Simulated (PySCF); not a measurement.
C₄H₈O₂, SMILES C(C)OC(=O)C, CAM-B3LYP/def2-SVP optimised geometry.

```
14

C     -2.25    -0.63    -1.39
C     -1.67    -0.72     0.01
O     -0.25    -0.57     0.00
C      0.24     0.68     0.00
C      1.74     0.68     0.00
O     -0.46     1.66     0.00
H     -2.09     0.38    -1.81
H     -1.78    -1.36    -2.06
H     -3.33    -0.82    -1.37
H     -2.11     0.04     0.66
H     -1.85    -1.71     0.44
H      2.11     1.71     0.01
H      2.11     0.15    -0.89
H      2.11     0.14     0.88
```

Density from PySCF with CAM-B3LYP/def2-TZVP at that geometry.

Minimum of the electron density along straight lines between bonded atoms, close to the bond critical point (lines longer than 1.1 times the sum of covalent radii, or with two minima, are not listed):

```
bond    length / Å  ρ at the minimum / e bohr⁻³  ∇²ρ there / e bohr⁻⁵  position (fraction from the first atom)
------  ----------  ---------------------------  --------------------  ---------------------------------------
C1–C2        1.514                        0.257                 -0.68                                     0.49
C2–O3        1.430                        0.246                   [?]                                     0.35
O3–C4        1.342                        0.313                 -0.73                                     0.65
C4–C5        1.503                        0.266                 -0.72                                     0.53
C4–O6        1.202                        0.437                   [?]                                     0.34
C1–H7        1.099                        0.275                 -0.94                                     0.65
C1–H8        1.100                        0.273                 -0.93                                     0.64
C1–H9        1.100                        0.272                 -0.92                                     0.64
C2–H10       1.099                        0.285                 -1.01                                     0.65
C2–H11       1.099                        0.284                 -1.01                                     0.65
C5–H12       1.095                        0.278                 -0.96                                     0.65
C5–H13       1.099                        0.272                 -0.92                                     0.65
C5–H14       1.099                        0.272                 -0.92                                     0.65
```

Q: Complete the blanks.

A: 
- C2–O3, ∇²ρ there / e bohr⁻⁵: -0.48
- C4–O6, ∇²ρ there / e bohr⁻⁵: -0.30
